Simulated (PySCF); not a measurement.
Gas-phase reaction: 4 C3H4 (propyne) + 4 H2 ⇌ 3 C4H8 (isobutene)

Energies from PySCF, thermal terms from the rigid-rotor harmonic-oscillator model, ideal gas at 1 bar. The comparison is the NASA 1993 polynomial table, which mixes measured and estimated data. † marks an energy on the PBE0/def2-TZVP geometry and frequencies; other levels use their own. CCSD(T) freezes the core. 6-31G* has spherical d functions here. All species are closed-shell singlets. B3LYP is the form with VWN-RPA correlation. CCSD(T) isn't extrapolated to the basis-set limit. The harmonic model lacks anharmonicity and excited electronic states, which grow with temperature; levels with a mode under 35 cm⁻¹ are left out. Internal rotation in C4H8 (isobutene) is treated as a harmonic vibration of one conformer, which makes the entropy rough.

ΔH° and ΔS° at 298 K: table -789 kJ, -637 J/K; B3LYP/6-31G* -841 kJ, -644 J/K; B3LYP/def2-TZVP† -755 kJ, -639 J/K; CCSD(T)/def2-SVP† -842 kJ, -639 J/K; HF/def2-TZVP† -766 kJ, -639 J/K; M06-2X/def2-TZVP† -786 kJ, -639 J/K.

### Question
With the heat capacities included, give log10 K at 500, 600, 800, 1400, 2000 K for each.

### Answer
```csv
T (K),table,B3LYP/6-31G*,B3LYP/def2-TZVP†,CCSD(T)/def2-SVP†,HF/def2-TZVP†,M06-2X/def2-TZVP†
500,48.7,53.7,45.0,54.1,46.1,48.2
600,34.6,38.7,31.6,39.1,32.4,34.2
800,16.9,19.9,14.7,20.3,15.3,16.7
1400,-5.9,-4.2,-7.0,-3.8,-6.6,-5.9
2000,-14.9,-13.6,-15.4,-13.1,-15.1,-14.6
```
Ten kJ in ΔG° is worth 1.04 decades in K at 500 K and 0.26 at 2000 K. Holding ΔH° and ΔS° at their 298 K values would give -12.6 (table), -11.7 (B3LYP/6-31G*), -13.7 (B3LYP/def2-TZVP†) at 2000 K.
